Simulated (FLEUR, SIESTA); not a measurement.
A FLEUR input for a self-consistent single point of YC2 (P1, 3 atoms in the cell) (DFT, PBEsol, all-electron FLAPW (FLEUR), scalar-relativistic valence):

Input of the input generator:

```
YC2 crystal
&input film=f /
-3.4711434320 3.4711434320 5.8450362870
3.4711434320 -3.4711434320 5.8450362870
3.4711434320 3.4711434320 -5.8450362870
1.0
1.0 1.0 1.0

3
39 -0.0107320000 0.0085190000 0.0049660000
6 0.6168000000 0.5927830000 -0.0067020000
6 0.3939320000 0.3986980000 0.0017360000

&comp jspins=1 /
&exco xctyp='PBEs' /
&kpt div1=7 div2=7 div3=9 /
&end /
```

```xml
<?xml version="1.0" encoding="UTF-8" standalone="no"?>
<fleurInput fleurInputVersion="0.39">
   <comment>
      YC2 crystal                                                                                         
   </comment>
   <calculationSetup>
      <cutoffs Kmax="4.8" Gmax="16.8" GmaxXC="16.8" numbands="0"/>
      <scfLoop itmax="100" minDistance="0.00001" maxIterBroyd="15" imix="Anderson" alpha="0.05" precondParam="0.0" spinf="2.0"/>
      <coreElectrons ctail="T" frcor="F" kcrel="0" coretail_lmax="0"/>
      <xcFunctional name="PBEs" relativisticCorrections="F"/>
      <magnetism jspins="1"/>
      <soc l_soc="F" theta="0.0" phi="0.0" spav="F"/>
      <expertModes spex="0" secvar="F"/>
      <geometryOptimization l_f="T" forcealpha="1.0" forcemix="BFGS" epsdisp="0.00001" epsforce="0.00001"/>
      <ldaU l_linMix="F" mixParam="0.05" spinf="1.0"/>
   </calculationSetup>
   <cell>
      <bzIntegration valenceElectrons="19.0" mode="hist" fermiSmearingEnergy="0.00367493">
         <kPointListSelection listName="default-1"/>
         <!-- k-points included here -->
         <xi:include xmlns:xi="http://www.w3.org/2001/XInclude" href="kpts.xml"> </xi:include>
      </bzIntegration>
      <!-- symmetry operations included here -->
      <xi:include xmlns:xi="http://www.w3.org/2001/XInclude" href="sym.xml"> </xi:include>
      <bulkLattice scale="1.0">
         <bravaisMatrix>
            <row-1>   -3.4711434319999999     3.4711434319999999     5.8450362870000001</row-1>
            <row-2>    3.4711434319999999    -3.4711434319999999     5.8450362870000001</row-2>
            <row-3>    3.4711434319999999     3.4711434319999999    -5.8450362870000001</row-3>
         </bravaisMatrix>
      </bulkLattice>
   </cell>
   <atomSpecies>
      <species name="Yttrium (Y)" element="Y" atomicNumber="39">
         <mtSphere radius="2.63" gridPoints="925" logIncrement="0.014"/>
         <atomicCutoffs lmax="10" lnonsphr="8"/>
         <electronConfig flipSpins="F">
            <coreConfig>(1s1/2) (2s1/2) (2p1/2) (2p3/2) (3s1/2) (3p1/2) (3p3/2) (3d3/2) (3d5/2)</coreConfig>
            <valenceConfig>(4s1/2) (4p1/2) (4p3/2) (5s1/2) (4d3/2) (4d5/2)</valenceConfig>
            <stateOccupation state="(4d3/2)" spinUp="0.2" spinDown="0.2"/>
            <stateOccupation state="(4d5/2)" spinUp="0.3" spinDown="0.3"/>
         </electronConfig>
         <energyParameters s="5" p="5" d="4" f="4"/>
         <lo type="SCLO" l="0" n="4" eDeriv="0"/>
         <lo type="SCLO" l="1" n="4" eDeriv="0"/>
      </species>
      <species name="Carbon (C)" element="C" atomicNumber="6">
         <mtSphere radius="1.13" gridPoints="401" logIncrement="0.025"/>
         <atomicCutoffs lmax="6" lnonsphr="4"/>
         <electronConfig flipSpins="F">
            <coreConfig>(1s1/2)</coreConfig>
            <valenceConfig>(2s1/2) (2p1/2) (2p3/2)</valenceConfig>
            <stateOccupation state="(2p1/2)" spinUp="0.3333333333333" spinDown="0.3333333333333"/>
            <stateOccupation state="(2p3/2)" spinUp="0.6666666666667" spinDown="0.6666666666667"/>
         </electronConfig>
         <energyParameters s="2" p="2" d="3" f="4"/>
      </species>
   </atomSpecies>
   <atomGroups>
      <atomGroup species="Yttrium (Y)">
         <relPos label="                   1">-.0107320000 .0085190000 .0049660000</relPos>
         <force calculate="T" relaxXYZ="TTT"/>
      </atomGroup>
      <atomGroup species="Carbon (C)">
         <relPos label="                   2">-.3832000000 -.4072170000 -.0067020000</relPos>
         <force calculate="T" relaxXYZ="TTT"/>
      </atomGroup>
      <atomGroup species="Carbon (C)">
         <relPos label="                   3">.3939320000 .3986980000 .0017360000</relPos>
         <force calculate="T" relaxXYZ="TTT"/>
      </atomGroup>
   </atomGroups>
   <output dos="F" band="F" slice="F">
      <checks vchk="F" cdinf="F"/>
      <bandDOS minEnergy="-.5*Htr" maxEnergy="0.5*Htr" sigma="0.015" storeEVData="T"/>
      <vacuumDOS vacdos="F" integ="F" star="F" nstars="0" locx1="0.0" locy1="0.0" locx2="0.0" locy2="0.0" nstm="0" tworkf="0.0"/>
      <unfoldingBand unfoldBand="F" supercellX="1" supercellY="1" supercellZ="1"/>
      <plotting iplot="0" polar="F">
         <plot TwoD="T" vec1="  1.0  0.0  0.0" vec2="  0.0  1.0  0.0" vec3="  0.0  0.0  1.0" zero="  0.0  0.0  0.0" file="plot"/>
      </plotting>
      <chargeDensitySlicing numkpt="0" minEigenval="0.0" maxEigenval="0.0" nnne="0" pallst="F"/>
      <specialOutput eonly="F"/>
      <magneticCircularDichroism mcd="F" energyLo="-10.0" energyUp="0.0"/>
   </output>
  <!-- We include the file relax.xml here to enable relaxations (see documentation) -->
  <xi:include xmlns:xi="http://www.w3.org/2001/XInclude" href="relax.xml"> <xi:fallback/> </xi:include>
</fleurInput>
```

Q: Translate this input to SIESTA.

A: One input that does it (others would too):

```
# files in the folder: Y.psml C.psml (PseudoDojo PBEsol standard)
SystemName  YC2
SystemLabel YC2

NumberOfAtoms                3
NumberOfSpecies              2
%block ChemicalSpeciesLabel
  1 39 Y
  2 6 C
%endblock ChemicalSpeciesLabel
LatticeConstant              1.0 Bohr
%block LatticeVectors
    -3.471143432    3.471143432    5.845036287
     3.471143432   -3.471143432    5.845036287
     3.471143432    3.471143432   -5.845036287
%endblock LatticeVectors
AtomicCoordinatesFormat      Fractional
%block AtomicCoordinatesAndAtomicSpecies
    -0.010732000    0.008519000    0.004966000  1
     0.616800000    0.592783000   -0.006702000  2
     0.393932000    0.398698000    0.001736000  2
%endblock AtomicCoordinatesAndAtomicSpecies

XC.functional                GGA
XC.authors                   PBEsol
PAO.BasisSize                DZP
PAO.EnergyShift              0.01 Ry
MeshCutoff                   350 Ry
%block kgrid.MonkhorstPack
    7   0   0  0.0
    0   7   0  0.0
    0   0   9  0.0
%endblock kgrid.MonkhorstPack
OccupationFunction           FD
ElectronicTemperature        1160.45 K

MaxSCFIterations             150
SCF.Mixer.Method             Broyden
SCF.Mixer.Weight             0.25
SCF.Mixer.History            6
SCF.DM.Tolerance             1.0E-05
Diag.ParallelOverK           true
WriteForces                  true
Charge.Mulliken              end
```

Basis settings and potentials, where a program has them, do not carry over. This input uses DFT, GGA PBEsol, numerical atomic orbitals DZP, PseudoDojo PBEsol standard norm-conserving potentials (rewritten from UPF to PSML).

The starting cell comes from a database of computed structures (which also holds hypothetical and non-ambient phases and stackings), without a prior relaxation at this level. Its atoms were displaced at random from the sites of space group no. 139.
